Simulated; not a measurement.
Method: frozen-core CCSD(T)/def2-TZVPP // PBE-D3(BJ)/def2-SVP.

Input for the program:
```yaml
crystal:
  periodic: [false, false, false]
  atoms:
    - { symbol: Zr, position_ang: [-0.043089, 0.206847, 0.016519] }
    - { symbol: O, position_ang: [-0.135721, -1.719722, -0.180026] }
    - { symbol: H, position_ang: [-0.187936, -2.678298, -0.272491] }
    - { symbol: O, position_ang: [0.931392, 0.645057, 1.634281] }
    - { symbol: H, position_ang: [1.42335, 0.861971, 2.434938] }
    - { symbol: O, position_ang: [-1.837541, 0.932717, 0.1257] }
    - { symbol: H, position_ang: [-2.727176, 1.300596, 0.183718] }
    - { symbol: O, position_ang: [0.869364, 0.969599, -1.51467] }
    - { symbol: H, position_ang: [1.319415, 1.344125, -2.28104] }
basis:
  gaussian: { orbitals: def2-TZVPP }
correlation:
  method: ccsd_t
```

Output:

```
Functional definition: HF
1508 factors; integrals over basis functions are off by at most 8.8e-4 eV
mean field evaluation 1: about -9479.3199 eV, gradient 7.9e1 eV
mean field evaluation 2: about -9479.4469 eV, gradient 7.9e1 eV
mean field evaluation 4: about -9489.2575 eV, gradient 3.0e0 eV
mean field evaluation 8: about -9489.3275 eV, gradient 1.5e-1 eV
mean field evaluation 16: about -9483.8903 eV, gradient 5.9e1 eV
mean field -9489.32755238 eV, -348.7263554529 hartree, gradient 2.0e-6 eV, S^2 0.000000; 0 other end points of the search recorded, 0 dependent functions left out
4 core orbitals not correlated
reference -9489.32755238 eV, -348.7263554529 hartree; 20, 20 occupied and 212, 212 virtual orbitals, 1508 factors
second order -36.02517417 eV of doubles, -0.00000000 eV of singles
cycle   1  -34.89789006 eV  change     1.1e0 eV  update   1.6e-1
cycle   2  -35.73134629 eV  change   -8.3e-1 eV  update   6.2e-2
cycle   3  -35.97113243 eV  change   -2.4e-1 eV  update   2.8e-2
cycle   4  -35.95284171 eV  change    1.8e-2 eV  update   8.4e-3
cycle   5  -35.94258651 eV  change    1.0e-2 eV  update   2.8e-3
cycle   6  -35.94461543 eV  change   -2.0e-3 eV  update   9.0e-4
cycle   7  -35.94423857 eV  change    3.8e-4 eV  update   2.6e-4
cycle   8  -35.94406177 eV  change    1.8e-4 eV  update   7.1e-5
cycle   9  -35.94408863 eV  change   -2.7e-5 eV  update   2.5e-5
perturbative correction -1.41690423 eV, -0.0520702700 hartree
Total energy: -9526.68854524 eV, -350.0993466162 hartree
```

Cost: very roughly 17 core-minutes.
